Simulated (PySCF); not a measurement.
Gas-phase reaction: 4 H3SiSiCl3 + C4H8 (isobutene) ⇌ 4 H2CSiH2 + 2 SiCl4 + 2 SiH2Cl2

Energies from PySCF (xtb for GFN2), thermal terms from the rigid-rotor harmonic-oscillator model, ideal gas at 1 bar. † marks an energy on the PBE0/def2-TZVP geometry and frequencies; other levels use their own. MP2 and CCSD(T) freeze the core. 6-31G* has spherical d functions here. All species are closed-shell singlets. B3LYP is the form with VWN-RPA correlation. H3SiSiCl3, H2CSiH2: computed as isolated molecules; such fragments, hydroxides, amides, oligomers or adducts are transient or little studied in the gas. MP2 isn't extrapolated to the basis-set limit; its ΔH°(298 K) is 650.3 kJ in def2-SVP and 633.2 kJ in def2-TZVPP. CCSD(T) isn't extrapolated to the basis-set limit. The harmonic model lacks anharmonicity and excited electronic states, which grow with temperature; levels with a mode under 35 cm⁻¹ are left out. Internal rotation in H3SiSiCl3, C4H8 (isobutene) is treated as a harmonic vibration of one conformer, which makes the entropy rough.

```tsv
level	ΔE electronic, kJ	ΔH°(298 K), kJ	ΔS°(298 K), J/K	ΔG°(1400 K), kJ
B3LYP/6-31G*	705	667	432	90
B3LYP/def2-TZVP†	631	594	422	33
BLYP/def2-TZVP†	581	544	422	-17
CCSD(T)/def2-SVP†	669	633	422	72
GFN2-xTB	655	611	390	88
MP2/def2-SVP†	687	650	422	89
MP2/def2-TZVPP†	670	633	422	72
r2SCAN/def2-TZVP†	693	657	422	96
ωB97M-V/def2-TZVP†	681	645	422	84
```
ΔH° is lowest at BLYP/def2-TZVP† and highest at B3LYP/6-31G*. No reference value is set beside these.
